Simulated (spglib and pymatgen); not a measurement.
Simulated powder pattern, Co Kα, λ = 1.79026 Å (kinematic, ideal powder, no thermal factors, no anomalous dispersion; the 14 strongest lines at most, above 1 %, up to 2θ = 90°):

```csv
2θ (°),I/Imax (%)
22.59,30
36.29,8.4
38.70,100
46.12,1.5
47.30,1.3
53.02,56
63.66,38
66.61,26
68.47,8.4
71.96,1.3
77.04,10
87.41,11
```

Problem. Which structure gives this pattern?
(A) Na2H4Pt, I4/mmm (No. 139), a = b = 5.1945 Å, c = 6.6175 Å, α = β = γ = 90.00°
(B) NaAsF6, Fm-3m (No. 225), a = b = c = 7.9661 Å, α = β = γ = 90.00°
(C) NaHF2, R-3m, hexagonal axes (No. 166), a = b = 3.3946 Å, c = 13.7125 Å, α = β = 90.00°, γ = 120.00°
(D) Na2H4Pd, I4/mmm (No. 139), a = b = 5.2739 Å, c = 6.4864 Å, α = β = γ = 90.00°

Solution. C, NaHF2, R-3m, hexagonal axes (No. 166), a = b = 3.3946 Å, c = 13.7125 Å, α = β = 90.00°, γ = 120.00°

Other candidates: Na2H4Pt, DFT-relaxed, Materials Project mp-697096; NaAsF6, DFT-relaxed, Materials Project mp-1087215; Na2H4Pd, DFT-relaxed, Materials Project mp-643260.

Structure: Materials Project mp-27837, relaxed with DFT. Worked out with spglib and pymatgen to 0.01 Å.
